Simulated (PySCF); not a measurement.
Gas-phase reaction: Al(CH3)F2 + CH3CF3 + 2 CH2 ⇌ Al + 5 CH2F

Energies from PySCF, thermal terms from the rigid-rotor harmonic-oscillator model, ideal gas at 1 bar. † marks an energy on the PBE0/def2-TZVP geometry and frequencies; other levels use their own. MP2 and CCSD(T) freeze the core. 6-31G* has spherical d functions here. Open shells (unrestricted): CH2 (multiplicity 3), Al (multiplicity 2, electronic degeneracy 6), CH2F (multiplicity 2); the rest are closed-shell singlets. Spin-orbit splitting is ignored; it lowers the true energy and changes the entropy of Al. Methyl groups turn as free rotors in Al(CH3)F2. Al(CH3)F2, CH2F: computed as isolated molecules; such fragments, hydroxides, amides, oligomers or adducts are transient or little studied in the gas. MP2 isn't extrapolated to the basis-set limit; its ΔH°(298 K) is 1044.1 kJ in def2-SVP and 1042.9 kJ in def2-TZVPP. CCSD(T) isn't extrapolated to the basis-set limit; its ΔH°(298 K) is 981.8 kJ in def2-SVP and 984.0 kJ in def2-TZVPP. The harmonic model lacks anharmonicity and excited electronic states, which grow with temperature; levels with a mode under 35 cm⁻¹ are left out. Internal rotation in CH3CF3 is treated as a harmonic vibration of one conformer, which makes the entropy rough.

```
level                ΔE electronic, kJ  ΔH°(298 K), kJ  ΔS°(298 K), J/K  ΔG°(1800 K), kJ
-------------------  -----------------  --------------  ---------------  ---------------
BLYP/def2-TZVP†                    860             856              358              232
CCSD(T)/def2-TZVPP†                988             984              358              360
HF/6-31G*                          938             938              354              328
M06-2X/def2-TZVP†                 1005            1000              358              377
MP2/def2-TZVPP†                   1047            1043              358              419
PBE/def2-TZVP†                     901             897              358              273
PBE0/def2-QZVP†                    933             929              358              305
PBE0/def2-TZVP                     933             928              358              304
r2SCAN/def2-TZVP†                  964             960              358              336
ωB97X-V/def2-TZVP†                 960             956              358              332
```
ΔH° is lowest at BLYP/def2-TZVP† and highest at MP2/def2-TZVPP†. No reference value is set beside these.
